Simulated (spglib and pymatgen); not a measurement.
Space group I4₁/amd, origin choice 1 (No. 141); a = b = 7.2851 Å, c = 6.4138 Å, α = β = γ = 90.00°

```tsv
atom	site	symmetry	x	y	z
Yb	4a	-4m2	0.0000	0.0000	0.0000
V	4b	-4m2	0.0000	0.0000	0.5000
O	16h	.m.	0.3132	0.0000	0.0816
```

Q: Expand the sites to the full conventional cell.

A: 24 atoms, in fractional coordinates:

```csv
atom,x,y,z
Yb,0.0000,0.0000,0.0000
Yb,0.0000,0.5000,0.2500
Yb,0.5000,0.0000,0.7500
Yb,0.5000,0.5000,0.5000
V,0.0000,0.0000,0.5000
V,0.0000,0.5000,0.7500
V,0.5000,0.0000,0.2500
V,0.5000,0.5000,0.0000
O,0.0000,0.1868,0.3316
O,0.0000,0.3132,0.9184
O,0.0000,0.6868,0.9184
O,0.0000,0.8132,0.3316
O,0.1868,0.0000,0.6684
O,0.1868,0.5000,0.5816
O,0.3132,0.0000,0.0816
O,0.3132,0.5000,0.1684
O,0.5000,0.1868,0.4184
O,0.5000,0.3132,0.8316
O,0.5000,0.6868,0.8316
O,0.5000,0.8132,0.4184
O,0.6868,0.0000,0.0816
O,0.6868,0.5000,0.1684
O,0.8132,0.0000,0.6684
O,0.8132,0.5000,0.5816
```

Coordinates from mp-18799 of the Materials Project (computed, not measured). (spglib and pymatgen; tolerance 0.01 Å.)
